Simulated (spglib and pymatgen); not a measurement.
## Fe$_{3}$C: a form to analyse

Given:

```
CELL_PARAMETERS angstrom
      4.66193     0.00000     0.00000
     -2.33097     4.03735     0.00000
      0.00000     0.00000     4.31827
ATOMIC_POSITIONS crystal
  Fe 0.00000 0.68383 0.50000
  Fe 0.31617 0.00000 0.00000
  Fe 0.31617 0.31617 0.50000
  Fe 0.00000 0.31617 0.00000
  Fe 0.68383 0.00000 0.50000
  Fe 0.68383 0.68383 0.00000
  C  0.66667 0.33333 0.75000
  C  0.33333 0.66667 0.25000
```

Task: Reduce this cell to its standard setting and name the space group.

Result: Hexagonal, point group 622, Pearson symbol hP8; the primitive cell holds 8 atoms. Sites, in one of the equivalent choices of origin:

Space group P6₃22 (No. 182); a = b = 4.6619 Å, c = 4.3183 Å, α = β = 90.00°, γ = 120.00°

```tsv
atom	site	symmetry	x	y	z
Fe	6g	.2.	0.0000	0.3162	0.0000
C	2c	3.2	0.3333	0.6667	0.2500
```

The structure is the DFT-relaxed one (GGA, GGA+U or r2SCAN) of Materials Project entry mp-13154. Worked out with spglib and pymatgen to 0.01 Å.
